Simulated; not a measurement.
# How fast states decay through KNaCl2, part 2 of 2

Aim: the decay constants that govern tunnelling through KNaCl2.

PBE DFT, plane waves, PAW files (the session's first sound run).

So far, decay constant at the filling level, zone centre (Å⁻¹): step 3 (complex bands, plane (001), k-mesh 6×6×6) 0.397.

### 5. Decaying states in the gap, plane (101), k-mesh 7×7×7

Level of this step: PBE DFT, plane waves, PAW files; complex bands by layer matching along the plane's normal.

The same for the (101) plane, at (0, 0) and (0.5, 0), to see how the decay depends on direction.

The input, input.yaml:

```yaml
crystal:
  lattice:
    - [4.1726408978, 0.0, 0.0]
    - [2.0863204489, 7.0531062042, 0.0]
    - [-2.0863204489, 0.6171370301, 3.5605253731]
  atoms:
    - { symbol: K, position: [0.0, 0.5, 0.5] }
    - { symbol: Na, position: [0.0, 0.0, 0.0] }
    - { symbol: Cl, position: [0.4809316, 0.7786026, 0.7404658] }
    - { symbol: Cl, position: [0.5190684, 0.2213974, 0.2595342] }
kpoints:
  mp_grid: { grid: [7, 7, 7] }
scf:
  occupations: { method: fixed }
hamiltonian:
  xc: pbe
output:
  eigenvalues: true
  transmission:
    leads: [[0, 0]]
    kpoints: [[0.0, 0.0], [0.5, 0.0]]
    e_range: [-1.0, 6.12]
    de: 0.12
```

Run with:

```console
> dft run input.yaml --threads 2 --pin off --max-ram 4096MiB --backend cpu --events-out ev --progress --plain --runs-dir out
```

Numbers of over 12 decimals in the logs are rounded to 6 here.

The log of the run:

```text
[...]
Crystal: 4 atoms, lattice volume = 104.787 Å³
Basis set: ecut = 420 eV, 2021 PW (Γ)
Bands: 20, of which v1, the nominal top of the filled ones, is band 16 counted from 1 (15 counted from 0)
Symmetry: 12 space group operations
[...]
k-points: 44 of 343
[...]
SCF iter   1: F=—  HF=-5190.691380 eV  |F-HF|=—  |Δ(HF+E_count)|=         —  Δρ=4.61e-4  dr2=8.65e-4  ethr=1.77e-3  ⟨swp⟩=4.9  Hψ=3732  notcnv=0  defer=84
[...]
SCF iter   6: F=-5190.690465 eV  HF=-5190.690465 eV  |F-HF|=4.10e-9  |Δ(HF+E_count)|=   6.26e-8  Δρ=1.84e-6  dr2=3.23e-9  ethr=8.88e-11  ⟨swp⟩=5.6  Hψ=4483  notcnv=0
SCF 1 converged in 6 iterations: F = -5190.690465 eV  dr2 = 3.23e-9
[...]
transmission: 5 of 10 steps passed
transmission: 10 of 10 steps passed
SCF converged after 6 iterations
Free energy (F): -5190.690465 eV
[...]
Internal energy: -5190.690465 eV  (E = F + TS)
E sigma→0 (E₀):  -5190.690465 eV
Fermi energy:    1.160832 eV
[...]
--- Band table (eV; the first three rows and the last of 44) ---
  k-point 0: bands = [... 12 lower, 0.8527, 1.1548, 1.1548, 1.1608, 6.2830, 8.5631, 9.2221, 10.1549]
  k-point 1: bands = [... 12 lower, 0.8146, 0.8600, 1.0996, 1.1100, 6.7957, 8.7855, 9.3655, 10.0550]
  k-point 2: bands = [... 12 lower, 0.4102, 0.7231, 0.9604, 1.0228, 7.8881, 8.6414, 9.9480, 10.1756]
  k-point 43: bands = [... 12 lower, 0.2644, 0.5192, 0.8503, 0.8724, 8.8939, 8.9931, 9.9934, 10.4103]
--- Transmission ---
  basis      : 257 plane waves across, 5 finite elements along
  points     : 2, as listed
[...]
crystal 0  : Na1Cl2K1, at the sites [0, 0], period 3.5605 Å: whole cells are its period
[...]
channels       : 0.000000e0 a spin
[...]
slowest decay  : 0.3902 /Å at (0.0000, 0.0000)
```

The job ended after 82 s (2 threads of AMD EPYC 7R43, shared host; peak memory 0.84 GiB).

This step gave:

* decay constant at the filling level, zone centre: 0.3902 Å⁻¹
* decay constant at the filling level, slowest listed point: 0.3902 Å⁻¹

K parallel (0, 0); values up to 1.5 1/Å, a degenerate pair printed once or twice; energies at which all values exceed this have no row. Table of Im kz of the slowest decaying states by energy, zero at the highest filled level on the SCF mesh:

| energy (eV) | decay 1 (Å⁻¹) | decay 2 (Å⁻¹) | decay 3 (Å⁻¹) | decay 4 (Å⁻¹) |
| --- | --- | --- | --- | --- |
| -1.00 | 0.147 | 0.653 | 0.703 | 0.978 |
| -0.76 | 0.495 | 0.608 | 0.865 | 1.22 |
| -0.40 | 0.184 | 0.457 | 0.573 | 1.20 |
| -0.16 | 0.224 | 0.462 | 0.500 | 1.18 |
| -0.04 | 0.294 | 0.530 | 0.601 | 1.18 |
| 0.08 | 0.122 | 0.270 | 0.304 | 0.345 |
| 0.44 | 0.255 | 0.452 | 0.552 | 0.556 |
| 0.68 | 0.300 | 0.499 | 0.629 | 0.643 |
| 1.04 | 0.344 | 0.549 | 0.696 | 0.734 |
| 1.28 | 0.363 | 0.574 | 0.726 | 0.777 |
| 1.52 | 0.376 | 0.593 | 0.749 | 0.810 |
| 1.88 | 0.389 | 0.614 | 0.773 | 0.847 |
| 2.12 | 0.392 | 0.623 | 0.783 | 0.864 |
| 2.36 | 0.393 | 0.630 | 0.791 | 0.863 |
| 2.72 | 0.388 | 0.635 | 0.797 | 0.847 |
| 2.96 | 0.381 | 0.636 | 0.799 | 0.836 |
| 3.20 | 0.371 | 0.634 | 0.798 | 0.824 |
| 3.56 | 0.350 | 0.628 | 0.794 | 0.807 |
| 3.80 | 0.331 | 0.622 | 0.789 | 0.794 |
| 4.04 | 0.308 | 0.614 | 0.782 | 0.783 |
| 4.40 | 0.262 | 0.599 | 0.762 | 0.771 |
| 4.64 | 0.220 | 0.586 | 0.747 | 0.757 |
| 5.00 | 0.115 | 0.563 | 0.716 | 0.725 |
| 5.24 | 0.545 | 0.687 | 0.709 | 0.732 |
| 5.48 | 0.524 | 0.658 | 0.692 | 0.716 |
| 5.84 | 0.486 | 0.613 | 0.635 | 0.666 |
| 6.08 | 0.455 | 0.576 | 0.581 | 0.647 |

K parallel (0.5, 0); values up to 1.5 1/Å, a degenerate pair printed once or twice; energies at which all values exceed this have no row. Table of Im kz of the slowest decaying states by energy, zero at the highest filled level on the SCF mesh:

| energy (eV) | decay 1 (Å⁻¹) | decay 2 (Å⁻¹) | decay 3 (Å⁻¹) | decay 4 (Å⁻¹) |
| --- | --- | --- | --- | --- |
| -1.000 | 0.0921 | 0.217 | 0.344 | 0.890 |
| -0.520 | 0.0524 | 0.702 | 0.765 | 1.39 |
| -0.040 | 0.233 | 0.359 | 0.392 | 0.522 |
| 0.440 | 0.403 | 0.467 | 0.536 | 0.560 |
| 1.040 | 0.502 | 0.522 | 0.601 | 0.633 |
| 1.520 | 0.546 | 0.551 | 0.615 | 0.670 |
| 2.000 | 0.558 | 0.595 | 0.608 | 0.689 |
| 2.480 | 0.562 | 0.610 | 0.694 | 0.802 |
| 2.960 | 0.558 | 0.610 | 0.690 | 0.793 |
| 3.440 | 0.547 | 0.603 | 0.678 | 0.780 |
| 4.040 | 0.524 | 0.586 | 0.653 | 0.757 |
| 4.520 | 0.497 | 0.566 | 0.626 | 0.734 |
| 5.000 | 0.461 | 0.539 | 0.594 | 0.706 |
| 5.480 | 0.412 | 0.480 | 0.527 | 0.554 |
| 5.960 | 0.342 | 0.412 | 0.506 | 0.507 |

At the listed wavevectors the last open channel is at -0.04 eV and the next at +5.24 eV on the grid. At +2.60 eV, the grid energy nearest the filling level (the middle of the gap on the SCF mesh), the slowest state at the listed wavevectors decays with κ = 0.390 Å⁻¹, its amplitude falling by e over 2.6 Å; the first such run, plane (001), gave 0.397 Å⁻¹.

### 6. Decay over the two-dimensional zone, plane (101), k-mesh 7×7×7

The listed points could miss the slowest state, so one energy near mid-gap is solved on a mesh of 20×10.

Changes to input.yaml since step 5:

```diff
@@ -18,6 +18,2 @@
   eigenvalues: true
-  transmission:
-    leads: [[0, 0]]
-    kpoints: [[0.0, 0.0], [0.5, 0.0]]
-    e_range: [-1.0, 6.12]
-    de: 0.12
+  transmission: { leads: [[0, 0]], kmesh: [20, 10], e_range: [2.56, 2.57], de: 0.05 }
```

The log of the run:

```text
[...]
Crystal: 4 atoms, lattice volume = 104.787 Å³
Basis set: ecut = 420 eV, 2021 PW (Γ)
Bands: 20, of which v1, the nominal top of the filled ones, is band 16 counted from 1 (15 counted from 0)
Symmetry: 12 space group operations
[...]
k-points: 44 of 343
[...]
SCF iter   1: F=—  HF=-5190.691380 eV  |F-HF|=—  |Δ(HF+E_count)|=         —  Δρ=4.61e-4  dr2=8.65e-4  ethr=1.77e-3  ⟨swp⟩=4.9  Hψ=3732  notcnv=0  defer=84
[...]
SCF iter   6: F=-5190.690465 eV  HF=-5190.690465 eV  |F-HF|=4.10e-9  |Δ(HF+E_count)|=   6.26e-8  Δρ=1.84e-6  dr2=3.23e-9  ethr=8.88e-11  ⟨swp⟩=5.6  Hψ=4483  notcnv=0
SCF 1 converged in 6 iterations: F = -5190.690465 eV  dr2 = 3.23e-9
[...]
transmission: 60 of 510 steps passed
transmission: 120 of 510 steps passed
[...]
transmission: 510 of 510 steps passed
SCF converged after 6 iterations
Free energy (F): -5190.690465 eV
[...]
Internal energy: -5190.690465 eV  (E = F + TS)
E sigma→0 (E₀):  -5190.690465 eV
Fermi energy:    1.160832 eV
[...]
--- Band table (eV; the first three rows and the last of 44) ---
  k-point 0: bands = [... 12 lower, 0.8527, 1.1548, 1.1548, 1.1608, 6.2830, 8.5631, 9.2221, 10.1549]
  k-point 1: bands = [... 12 lower, 0.8146, 0.8600, 1.0996, 1.1100, 6.7957, 8.7855, 9.3655, 10.0550]
  k-point 2: bands = [... 12 lower, 0.4102, 0.7231, 0.9604, 1.0228, 7.8881, 8.6414, 9.9480, 10.1756]
  k-point 43: bands = [... 12 lower, 0.2644, 0.5192, 0.8503, 0.8724, 8.8939, 8.9931, 9.9934, 10.4103]
--- Transmission ---
  basis      : 257 plane waves across, 5 finite elements along
  points     : 102, standing for a mesh of 20 x 10
[...]
crystal 0  : Na1Cl2K1, at the sites [0, 0], period 3.5605 Å: whole cells are its period
[...]
channels       : 0.000000e0 a spin
[...]
slowest decay  : 0.3909 /Å at (0.0000, 0.0000)
```

Elapsed: 4.6 min, on 2 threads; peak memory 0.76 GiB; 7 min of CPU time.

This step gave:

- least decay constant on the mesh: 0.3909 Å⁻¹

Slowest decay constant (1/Å; 0 where a channel is open) over k1 and k2. At 2.5600 eV from the Fermi level.

Ten even steps from '0' (0.391) to '9' (0.615):
```
77788888765556788887
77788876543334688988
77788775321123799998
77788864210013899987
77888873100013788887
77899983100124688877
78999973211235778877
78898864333456788877
77888876555678888877
77788877767677788877
```
Columns: k1 (b1) from -0.5 to 0.45; rows upwards: k2 (b2) from -0.5 to 0.4.

The least value on the mesh is 0.391 Å⁻¹ at +2.56 eV. At that energy the listed points give about 0.391 Å⁻¹ by interpolation, so the mesh holds no clearly slower state.

### 7. Band edges at another level, cutoff 1197.3 eV

This step: PBE DFT, plane waves, norm-conserving files.

The edges again with norm-conserving files, at the same atoms. Against that run the cutoff is 1197 eV against 420.

The input, input.yaml:

```yaml
crystal:
  lattice:
    - [2.0863204489, 1.2045376728, 6.9494889109]
    - [-2.0863204489, 1.2045376728, 6.9494889109]
    - [0.0, -2.4090753456, 6.9494889109]
  atoms:
    - { symbol: K, position: [0.5, 0.5, 0.5] }
    - { symbol: Na, position: [0.0, 0.0, 0.0] }
    - { symbol: Cl, position: [0.7404658, 0.7404658, 0.7404658] }
    - { symbol: Cl, position: [0.2595342, 0.2595342, 0.2595342] }
kpoints:
  mp_grid: { grid: [6, 6, 6] }
  band_path: { path: [VBM, CBM], npoints: 30 }
scf:
  occupations: { method: fixed }
hamiltonian:
  xc: pbe
  pseudopotentials: { kind: nc }
output:
  eigenvalues: true
```

The log of the run:

```text
[...]
Crystal: 4 atoms, lattice volume = 104.787 Å³
Basis set: ecut = 1197.300995 eV, 9909 PW (Γ), FFT grids on a1−a3, a2−a3, a3
Bands: 20, of which v1, the nominal top of the filled ones, is band 16 counted from 1 (15 counted from 0)
Symmetry: 12 space group operations
[...]
k-points: 32 of 216
[...]
SCF iter   1: F=—  HF=-2914.984111 eV  |F-HF|=—  |Δ(HF+E_count)|=         —  Δρ=6.37e-2  dr2=4.55e0  ethr=3.10e-3  ⟨swp⟩=7.3  Hψ=3168  notcnv=0  defer=63
[...]
SCF iter   8: F=-2912.985715 eV  HF=-2912.985715 eV  |F-HF|=3.35e-8  |Δ(HF+E_count)|=   6.74e-7  Δρ=5.42e-6  dr2=2.28e-8  ethr=3.13e-10  ⟨swp⟩=12.0  Hψ=4456  notcnv=0
SCF 1 converged in 8 iterations: F = -2912.985715 eV  dr2 = 2.28e-8
NSCF: frozen V_eff on 32 k-points
[...]
SCF converged after 8 iterations
Free energy (F): -2912.985715 eV
[...]
Internal energy: -2912.985715 eV  (E = F + TS)
E sigma→0 (E₀):  -2912.985715 eV
Fermi energy:    1.175598 eV
[...]
--- Band table (eV; the first three rows and the last of 32) ---
  k-point 0: bands = [... 12 lower, 0.8676, 1.1696, 1.1696, 1.1756, 6.2990, 8.5811, 9.2385, 10.1722]
  k-point 1: bands = [... 12 lower, 0.7908, 0.8168, 1.0944, 1.1110, 6.9727, 8.8358, 9.4350, 10.0831]
  k-point 2: bands = [... 12 lower, 0.4017, 0.7069, 0.9277, 1.0124, 8.2832, 8.5360, 10.0858, 10.1723]
  k-point 31: bands = [... 12 lower, 0.9984, 0.9984, 1.0305, 1.0305, 7.6421, 7.6692, 8.7728, 10.3815]
```

Run time: 27 s. Hardware: 2 threads; peak memory 0.65 GiB.

Numbers from this step:

```
free energy        : -2912.9857 eV
Fermi energy       : 1.176 eV
gap on the k-mesh  : 5.123 eV
gap on path        : 5.123 eV, by band count; negative where bands overlap
direct gap on path : 5.123 eV
```

Levels at VBM (eV): -1.48, -0.31, -0.31, -0.01, -0.01, 0.00, 5.12, 7.41.

The searched edges give 5.12 eV, as on the mesh.

### 8. Complex bands at another level, cutoff 1197.3 eV

This step: PBE DFT, plane waves, norm-conserving files; complex bands by layer matching along the plane's normal.

The complex bands at that level, over its own gap, at (0, 0) and (0.5, 0).

The input, input.yaml:

```yaml
crystal:
  lattice:
    - [4.1726408978, 0.0, 0.0]
    - [2.0863204489, 3.6136130184, 0.0]
    - [2.0863204489, 1.2045376728, 6.9494889109]
  atoms:
    - { symbol: K, position: [0.5, 0.5, 0.5] }
    - { symbol: Na, position: [0.0, 0.0, 0.0] }
    - { symbol: Cl, position: [0.2595342, 0.2595342, 0.2213974] }
    - { symbol: Cl, position: [0.7404658, 0.7404658, 0.7786026] }
kpoints:
  mp_grid: { grid: [6, 6, 6] }
scf:
  occupations: { method: fixed }
hamiltonian:
  xc: pbe
  pseudopotentials: { kind: nc }
output:
  eigenvalues: true
  transmission:
    leads: [[0, 0]]
    kpoints: [[0.0, 0.0], [0.5, 0.0]]
    e_range: [-1.0, 6.12]
    de: 0.18
```

The log of the run:

```text
[...]
Crystal: 4 atoms, lattice volume = 104.787 Å³
Basis set: ecut = 1197.300995 eV, 9909 PW (Γ)
Bands: 20, of which v1, the nominal top of the filled ones, is band 16 counted from 1 (15 counted from 0)
Symmetry: 12 space group operations
[...]
k-points: 32 of 216
[...]
SCF iter   1: F=—  HF=-2914.984124 eV  |F-HF|=—  |Δ(HF+E_count)|=         —  Δρ=6.37e-2  dr2=4.55e0  ethr=3.10e-3  ⟨swp⟩=7.3  Hψ=3165  notcnv=0  defer=63
[...]
SCF iter   8: F=-2912.985715 eV  HF=-2912.985715 eV  |F-HF|=3.36e-8  |Δ(HF+E_count)|=   6.78e-7  Δρ=5.39e-6  dr2=2.27e-8  ethr=3.13e-10  ⟨swp⟩=12.0  Hψ=4470  notcnv=0
SCF 1 converged in 8 iterations: F = -2912.985715 eV  dr2 = 2.27e-8
transmission: 15 of 30 steps passed
transmission: 30 of 30 steps passed
SCF converged after 8 iterations
Free energy (F): -2912.985715 eV
[...]
Internal energy: -2912.985715 eV  (E = F + TS)
E sigma→0 (E₀):  -2912.985715 eV
Fermi energy:    1.175598 eV
[...]
--- Band table (eV; the first three rows and the last of 32) ---
  k-point 0: bands = [... 12 lower, 0.8676, 1.1696, 1.1696, 1.1756, 6.2990, 8.5811, 9.2385, 10.1722]
  k-point 1: bands = [... 12 lower, 0.8866, 1.0556, 1.1485, 1.1485, 6.4963, 8.4954, 9.1253, 10.2254]
  k-point 2: bands = [... 12 lower, 0.9388, 0.9388, 1.0922, 1.0922, 7.0084, 8.2073, 8.8836, 10.3327]
  k-point 31: bands = [... 12 lower, 0.2495, 0.4626, 0.7934, 0.8742, 9.1374, 9.2074, 10.0922, 10.2344]
--- Transmission ---
  basis      : 379 plane waves across, 15 finite elements along
  points     : 2, as listed
[...]
crystal 0  : Na1Cl2K1, at the sites [0, 0], period 6.9495 Å: whole cells are its period
[...]
channels       : 0.000000e0 a spin
[...]
slowest decay  : 0.3970 /Å at (0.0000, 0.0000)
```

It took 3 min on 2 threads; peak memory 1.9 GiB; 5.6 min of CPU time.

Numbers from this step:

```
level to which the leads are filled                       : 2.562 eV from the Fermi level
decay constant at the filling level, zone centre          : 0.397 Å⁻¹
decay constant at the filling level, slowest listed point : 0.397 Å⁻¹
```

K parallel (0, 0); values up to 1.5 1/Å, a degenerate pair printed once or twice; energies at which all values exceed this have no row. The Im kz of the slowest decaying states by energy, zero at the highest filled level on the SCF mesh:

| energy (eV) | decay 1 (Å⁻¹) | decay 2 (Å⁻¹) | decay 3 (Å⁻¹) | decay 4 (Å⁻¹) |
| --- | --- | --- | --- | --- |
| -1.00 | 0.0525 | 0.735 | 1.15 | 1.48 |
| -0.64 | 0.0336 | 0.552 | 1.13 | 1.45 |
| -0.28 | 1.11 | 1.43 | - | - |
| 0.08 | 0.117 | 0.286 | 1.09 | 1.41 |
| 0.44 | 0.255 | 0.560 | 1.07 | 1.39 |
| 0.80 | 0.319 | 0.677 | 1.05 | 1.36 |
| 1.16 | 0.358 | 0.748 | 1.03 | 1.34 |
| 1.52 | 0.382 | 0.794 | 1.00 | 1.31 |
| 1.88 | 0.395 | 0.825 | 0.981 | 1.29 |
| 2.24 | 0.400 | 0.846 | 0.958 | 1.26 |
| 2.60 | 0.397 | 0.859 | 0.933 | 1.24 |
| 2.78 | 0.393 | 0.862 | 0.920 | 1.22 |
| 3.14 | 0.379 | 0.866 | 0.894 | 1.20 |
| 3.50 | 0.359 | 0.864 | 0.866 | 1.17 |
| 3.86 | 0.329 | 0.837 | 0.858 | 1.14 |
| 4.22 | 0.289 | 0.806 | 0.848 | 1.10 |
| 4.58 | 0.233 | 0.773 | 0.834 | 1.07 |
| 4.94 | 0.140 | 0.737 | 0.816 | 1.03 |
| 5.30 | 0.697 | 0.795 | 0.995 | 1.01 |
| 5.66 | 0.652 | 0.770 | 0.956 | 0.976 |
| 6.02 | 0.601 | 0.742 | 0.915 | 0.939 |

K parallel (0.5, 0); values up to 1.5 1/Å, a degenerate pair printed once or twice; energies at which all values exceed this have no row. Table of Im kz of the slowest decaying states by energy, zero at the highest filled level on the SCF mesh:

| energy (eV) | decay 1 (Å⁻¹) | decay 2 (Å⁻¹) | decay 3 (Å⁻¹) | decay 4 (Å⁻¹) |
| --- | --- | --- | --- | --- |
| -1.00 | 0.205 | 0.604 | 0.645 | 1.02 |
| -0.46 | 0.503 | 0.978 | - | - |
| 0.08 | 0.367 | 0.500 | 0.594 | 1.03 |
| 0.44 | 0.444 | 0.658 | 0.664 | 1.02 |
| 0.98 | 0.513 | 0.699 | 0.793 | 1.01 |
| 1.52 | 0.552 | 0.716 | 0.869 | 0.980 |
| 2.06 | 0.574 | 0.720 | 0.919 | 0.947 |
| 2.60 | 0.582 | 0.716 | 0.907 | 0.954 |
| 2.96 | 0.581 | 0.710 | 0.878 | 0.971 |
| 3.50 | 0.572 | 0.696 | 0.831 | 0.989 |
| 4.04 | 0.553 | 0.677 | 0.777 | 1.00 |
| 4.58 | 0.524 | 0.656 | 0.714 | 1.01 |
| 4.94 | 0.499 | 0.647 | 0.660 | 1.01 |
| 5.48 | 0.448 | 0.598 | 1.00 | 1.25 |
| 6.02 | 0.374 | 0.532 | 0.988 | 1.20 |

At the listed wavevectors the last open channel is at -0.10 eV and the next at +5.30 eV on the grid. At +2.60 eV, the grid energy nearest the filling level (the middle of the gap on the SCF mesh), the slowest state at the listed wavevectors decays with κ = 0.397 Å⁻¹, its amplitude falling by e over 2.5 Å; the first such run, plane (001), gave 0.397 Å⁻¹.

### 9. Outcome

```yaml
band_gap: 5.12 eV
least_decay_constant_at_mid_gap_normal_to_001: 0.397 Å⁻¹
least_decay_constant_at_mid_gap_normal_to_101: 0.390 Å⁻¹
least_decay_constant_on_a_mesh_normal_to_001: 0.398 Å⁻¹
least_decay_constant_on_a_mesh_normal_to_101: 0.391 Å⁻¹
least_decay_constant_norm_conserving_files: 0.397 Å⁻¹
```

With PBE, the slowest decay at the wavevectors tried is κ = 0.390 Å⁻¹, normal to (101). Through such a film the transmission near mid-gap falls as exp(−2κd), a factor of ten every 3.0 Å. The directions tried decay at nearly the same rate. A free electron under a barrier of half the gap would need a mass of 0.23 mₑ to decay at this rate. With norm-conserving files the gap goes from 5.12 to 5.12 eV and the decay constant, over the first 2 listed wavevectors, from 0.397 to 0.397 Å⁻¹. A semilocal functional narrows gaps, so real decay constants are likely larger.

[Logs are printed without paths, hosts, clocks, repeated set-up lines and the standing remarks that a program may print on its own settings, such as how far it seeks lower states.]

[Hosts, paths, dates, database ids (printed as entryN), source tags and the programs' standing remarks are cut or masked in the printed files.]
